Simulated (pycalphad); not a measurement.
All values are pycalphad results on the COST 507 light-alloy database (1999) (1 atm), not direct measurements. The data set is of 1999 and partly superseded. Amounts are mole fractions of atoms.

Q: Give the equilibrium state of Al-39.35Sn (at.%) at 450 K.

A: FCC_A1, fraction 0.605, with <0.01 Sn at.%; BCT_A5, fraction 0.395, with 99.50 Sn at.%.

Q: Give the equilibrium state of Al-39.35Sn (at.%) at 525 K.

A: FCC_A1, fraction 0.596, with 0.01 Sn at.%; LIQUID, fraction 0.404, with 97.4 Sn at.%.

FCC_A1 is fcc; BCT_A5 is bct (Sn).
